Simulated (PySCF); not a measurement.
Gas-phase reaction: 3 SiO + 3 Cl ⇌ 3 SiCl + O3

Method: PySCF energies (xtb for GFN2) plus ideal-gas RRHO corrections (1 bar). Table values come from the NASA 1993 polynomials. After a fit of one offset per element over all species, the range-separated, M06-2X, PBE0/def2-QZVP and CCSD(T)/def2-TZVPP enthalpies, where run, lie to one side of the table for SiCl (-55 kJ/mol), O3 (+19 kJ/mol): a fault of the table's entry, another state or a shared error of the levels is possible; this was not checked at source. † marks an energy on the PBE0/def2-TZVP geometry and frequencies; other levels use their own. CCSD(T) freezes the core. Open shells (unrestricted): Cl (multiplicity 2, electronic degeneracy 6), SiCl (multiplicity 2, electronic degeneracy 4); the rest are closed-shell singlets. GFN2 has no spin-polarisation term. Spin-orbit splitting is ignored; it lowers the true energy and changes the entropy of Cl, SiCl. B3LYP is the form with VWN-RPA correlation. For this reaction the table lies outside the span of B3LYP, CCSD(T), M06-2X, MP2, PBE0, r2SCAN, ωB97M-V, ωB97X-V in their largest bases here; which side is off was not settled. CCSD(T) isn't extrapolated to the basis-set limit; its ΔH°(298 K) is 537.6 kJ in def2-SVP and 533.2 kJ in def2-TZVPP. The harmonic model lacks anharmonicity and excited electronic states, which grow with temperature; levels with a mode under 35 cm⁻¹ are left out. Strong static correlation: O3. The table's entry may be an old estimate for SiO, SiCl (not checked at source). Warning, large T1 diagnostic: O3, SiO (CCSD(T)/def2-TZVPP†).

```json
[
 {"level": "table", "ΔH°(298 K), kJ": "674.1", "minus table": "-", "ΔG°(2500 K), kJ": "1136.8"},
 {"level": "B3LYP/def2-TZVP†", "ΔH°(298 K), kJ": "502.4", "minus table": "-171.7", "ΔG°(2500 K), kJ": "986.1"},
 {"level": "BLYP/def2-TZVP†", "ΔH°(298 K), kJ": "470.3", "minus table": "-203.8", "ΔG°(2500 K), kJ": "954.0"},
 {"level": "CCSD(T)/def2-TZVPP†", "ΔH°(298 K), kJ": "533.2", "minus table": "-140.9", "ΔG°(2500 K), kJ": "1016.9"},
 {"level": "GFN2-xTB", "ΔH°(298 K), kJ": "689.4", "minus table": "15.3", "ΔG°(2500 K), kJ": "1147.1"},
 {"level": "PBE/def2-SVP", "ΔH°(298 K), kJ": "302.1", "minus table": "-372.0", "ΔG°(2500 K), kJ": "782.2"},
 {"level": "PBE/def2-TZVP†", "ΔH°(298 K), kJ": "354.1", "minus table": "-320.0", "ΔG°(2500 K), kJ": "837.8"},
 {"level": "PBE0/def2-QZVP†", "ΔH°(298 K), kJ": "421.8", "minus table": "-252.3", "ΔG°(2500 K), kJ": "905.5"},
 {"level": "PBE0/def2-SVP†", "ΔH°(298 K), kJ": "363.9", "minus table": "-310.2", "ΔG°(2500 K), kJ": "847.6"},
 {"level": "LDA/def2-TZVP†", "ΔH°(298 K), kJ": "273.9", "minus table": "-400.2", "ΔG°(2500 K), kJ": "757.7"},
 {"level": "ωB97X-V/def2-TZVP†", "ΔH°(298 K), kJ": "480.0", "minus table": "-194.1", "ΔG°(2500 K), kJ": "963.7"}
]
```
